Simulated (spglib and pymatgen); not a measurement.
# Tl₂(IO₃)₃ in P-1

Space group P-1 (No. 2); a = 7.097 Å, b = 7.120 Å, c = 10.615 Å, α = 87.49°, β = 72.58°, γ = 72.02°

| atom | site | symmetry | x | y | z |
|---|---|---|---|---|---|
| Tl | 1c | -1 | 0.0000 | 0.5000 | 0.0000 |
| Tl | 2i | 1 | 0.1634 | 0.5371 | 0.5978 |
| Tl | 1d | -1 | 0.5000 | 0.0000 | 0.0000 |
| I | 2i | 1 | 0.5896 | 0.0509 | 0.6301 |
| I | 2i | 1 | 0.4466 | 0.4669 | 0.1919 |
| I | 2i | 1 | 0.0369 | 0.0245 | 0.8100 |
| O | 2i | 1 | 0.3391 | 0.0599 | 0.6090 |
| O | 2i | 1 | 0.5856 | 0.3010 | 0.5881 |
| O | 2i | 1 | 0.0801 | 0.7102 | 0.1836 |
| O | 2i | 1 | 0.0418 | 0.0486 | 0.3220 |
| O | 2i | 1 | 0.7152 | 0.3536 | 0.1881 |
| O | 2i | 1 | 0.3223 | 0.3376 | 0.3247 |
| O | 2i | 1 | 0.4347 | 0.3288 | 0.0524 |
| O | 2i | 1 | 0.1560 | 0.0460 | 0.0497 |
| O | 2i | 1 | 0.4662 | 0.1189 | 0.8087 |

Task: Expand the sites to the full conventional cell.

Result: 28 atoms, in fractional coordinates:

| atom | x | y | z |
|---|---|---|---|
| Tl | 0.0000 | 0.5000 | 0.0000 |
| Tl | 0.1634 | 0.5371 | 0.5978 |
| Tl | 0.8366 | 0.4629 | 0.4022 |
| Tl | 0.5000 | 0.0000 | 0.0000 |
| I | 0.4104 | 0.9491 | 0.3699 |
| I | 0.5896 | 0.0509 | 0.6301 |
| I | 0.4466 | 0.4669 | 0.1919 |
| I | 0.5534 | 0.5331 | 0.8081 |
| I | 0.0369 | 0.0245 | 0.8100 |
| I | 0.9631 | 0.9755 | 0.1900 |
| O | 0.3391 | 0.0599 | 0.6090 |
| O | 0.6609 | 0.9401 | 0.3910 |
| O | 0.4144 | 0.6990 | 0.4119 |
| O | 0.5856 | 0.3010 | 0.5881 |
| O | 0.0801 | 0.7102 | 0.1836 |
| O | 0.9199 | 0.2898 | 0.8164 |
| O | 0.0418 | 0.0486 | 0.3220 |
| O | 0.9582 | 0.9514 | 0.6780 |
| O | 0.2848 | 0.6464 | 0.8119 |
| O | 0.7152 | 0.3536 | 0.1881 |
| O | 0.3223 | 0.3376 | 0.3247 |
| O | 0.6777 | 0.6624 | 0.6753 |
| O | 0.4347 | 0.3288 | 0.0524 |
| O | 0.5653 | 0.6712 | 0.9476 |
| O | 0.1560 | 0.0460 | 0.0497 |
| O | 0.8440 | 0.9540 | 0.9503 |
| O | 0.4662 | 0.1189 | 0.8087 |
| O | 0.5338 | 0.8811 | 0.1913 |

Coordinates from mp-978990 of the Materials Project (computed, not measured). By spglib and pymatgen, symprec 0.01 Å.
